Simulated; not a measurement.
Trial structure: In(Me)3(NH3) (intended: bonds 9 C–H, 3 C–In, 3 H–N, 1 In–N), reference geometry (rough xTB geometry).

```xyz
17

In    -0.3566     0.1886     0.3044
C      0.1231     2.3211    -0.1584
H      0.9644     2.3833    -0.8453
H      0.3842     2.8628     0.7491
H     -0.7296     2.8170    -0.6188
C      0.4637    -0.7455     2.1590
H      0.9308     0.0021     2.7987
H      1.2085    -1.5014     1.9138
H     -0.3327    -1.2271     2.7247
C     -2.0489    -0.8082    -0.7597
H     -2.8253    -0.0851    -1.0030
H     -2.4904    -1.5870    -0.1398
H     -1.7078    -1.2623    -1.6871
N      1.4143    -0.7418    -1.1988
H      1.5339    -1.7375    -1.0447
H      2.3017    -0.2824    -1.0224
H      1.1667    -0.5966    -2.1717
```
Charge 0, spin multiplicity 1.

**Question.** Does this structure survive relaxation with PBE0/def2-TZVP with def2 ECPs, restricted as run, and what comes out?

**Answer.** After 55 energy evaluations the energy has fallen by 2.12 kcal/mol and the intended bonds are there. The end point (C3): minimum.

Final geometry:
```xyz
17

In    -0.3130     0.1678     0.2697
C      0.0566     2.2608    -0.2148
H      1.0852     2.5487     0.0171
H     -0.6032     2.9091     0.3672
H     -0.1320     2.4665    -1.2716
C      0.5089    -0.6455     2.1177
H      1.5080    -0.2509     2.3195
H      0.5666    -1.7364     2.0829
H     -0.1254    -0.3789     2.9669
C     -1.9989    -0.8472    -0.6682
H     -2.9342    -0.5653    -0.1782
H     -1.9048    -1.9335    -0.5926
H     -2.0893    -0.5789    -1.7239
N      1.4037    -0.7521    -1.2090
H      1.0562    -1.5651    -1.7042
H      2.2223    -1.0326    -0.6818
H      1.6935    -0.0666    -1.8967
```

Bonds are judged by distance (1.2 times the sum of covalent radii, 1.32 for bridging hydrogen, 1.5 where pieces are held stiffly; atoms across a flat four-ring of two O, N, S or halogen bridges, and doubly bridged s-block atoms, are not joined).
